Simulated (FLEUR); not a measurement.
A self-consistent single point of ZnO (P6_3mc, 4 atoms in the cell) with FLEUR.

Computed with PBE, all-electron FLAPW (FLEUR), scalar-relativistic valence run with FLEUR.

The change in words: lattice scaled by 0.98. Reference geometry:
```yaml
crystal:
  lattice:
    - [3.23735, 0.00000, 0.00000]
    - [-1.61868, 2.80363, 0.00000]
    - [0.00000, 0.00000, 5.22206]
  atoms:
    - { symbol: Zn, position: [0.66667, 0.33333, 0.50059] }
    - { symbol: Zn, position: [0.33333, 0.66667, 0.00059] }
    - { symbol: O, position: [0.66667, 0.33333, 0.87972] }
    - { symbol: O, position: [0.33333, 0.66667, 0.37972] }
```

Reference input (self-consistent single point, DFT, PBE, all-electron FLAPW (FLEUR), scalar-relativistic valence): Kmax = 4.7 1/bohr; GmaxXC = 14.1 1/bohr; xcFunctional = pbe; jspins = 1; l_soc = F; mode = hist; fermiSmearingEnergy = 0.00036749 Htr; mesh (inpgen div1-3) = 6 6 4; inpgen gamma flag = true; Gmax = 14.1 1/bohr; numbands = 0; maxIterBroyd = 25. This run's input differs from it in these lines:

```diff
@@ -3,6 +3,6 @@
 &input film=f /
-1.0000000000 0.0000000141 0.0000000000
--0.5000000122 0.8660253967 0.0000000000
-0.0000000000 0.0000000000 1.6130663405
-6.1177044976
+1.0000000000 0.0000001123 0.0000000000
+-0.5000000973 0.8660253476 0.0000000000
+0.0000000000 0.0000000000 1.6130665386
+5.9953499058
 1.0 1.0 1.0
@@ -45,5 +45,5 @@
          <bravaisMatrix>
-            <row-1>    6.1177044976000001     0.0000000862596334     0.0000000000000000</row-1>
-            <row-2>   -3.0588523234359948     5.2980874644274145     0.0000000000000000</row-2>
-            <row-3>    0.0000000000000000     0.0000000000000000     9.8682632062040234</row-3>
+            <row-1>    5.9953499058000004     0.0000006732777944     0.0000000000000000</row-1>
+            <row-2>   -2.9976755362475456     5.1921249861540728     0.0000000000000000</row-2>
+            <row-3>    0.0000000000000000     0.0000000000000000     9.6708983202446426</row-3>
          </bravaisMatrix>
```

Output, abridged:

```
 Iteration:     1   Distance:      25.06270704 me/bohr^3
 Iteration:     2   Distance:      21.55468877 me/bohr^3
 Iteration:     3   Distance:       9.89399433 me/bohr^3
 Iteration:     4   Distance:       6.60088480 me/bohr^3
 Iteration:     5   Distance:       5.07507947 me/bohr^3
   [... 8 lines left out ...]
 Iteration:    14   Distance:       0.00010354 me/bohr^3
 Iteration:    15   Distance:       0.00001865 me/bohr^3
 Iteration:    16   Distance:       0.00002142 me/bohr^3
 Iteration:    17   Distance:       0.00000191 me/bohr^3
 Reset of history
 Run finished successfully
 Stop message:
   Structural relaxation: new displacements generated

[file out, last iteration]
             iter=     18
[...]
          total density-effective poten   -5.9361828891E+03
          total charge density-energy d   -1.6060616222E+02
 Updated energy parameters for spin:           1
[...]
 fermi energy and band-weighting factors:

[...]
FERMIE:
          first approx. to ef    (T=0)  :   0.206618 htr   (energy of the highest occ. eigenvalue)
          number of occ. states  (T=0)  :        378
          first approx. to seigv (T=0)  :  -0.006623 htr
          sum of weights of occ. states :  18.000000
          sum of semicore charge        :   0.000000 e
FERHIS:  Fermi-Energy by histogram:
          bandgap                     :   0.033376 htr
   [... lines left out ...]
          charge neutrality (T=0)     :   0.000000    (zero if the highest occ. eigenvalue is "entirely" occupied)
 Direct bandgap for spin            1 :    3.3376095935998579E-002  Htr
 ---->    free energy=                     -3742.7886021727 htr
   [... lines left out ...]
      extrapolation for T->0
 ---->    total electron energy=           -3742.7886021727 htr
 ***** TOTAL FORCES ON ATOMS *****
 TOTAL FORCE FOR ATOM TYPE=  1  X= -2.998   Y=  1.731   Z= -4.830
                       FX_TOT= 0.000000 FY_TOT= 0.000000 FZ_TOT= 0.000109
 TOTAL FORCE FOR ATOM TYPE=  2  X= -2.998   Y=  1.731   Z= -1.163
                       FX_TOT= 0.000000 FY_TOT= 0.000000 FZ_TOT=-0.000040
```

The run converged in 17 iterations. FLEUR gives forces in its relaxation mode, with a further iteration, so its stop message speaks of a relaxation. Against the reference run the free energy rises by 43.8 meV/atom and the gap on the mesh goes from 0.829 to 0.908 eV.

The starting cell comes from a database of computed structures (which also holds hypothetical and non-ambient phases and stackings), without a prior relaxation at this level. For this run, on top of that: lattice scaled by 0.98. Values depend on the basis (sphere radii, cutoffs, local orbitals), which need not be converged.

Cost on one core of a shared machine: roughly 70 s.
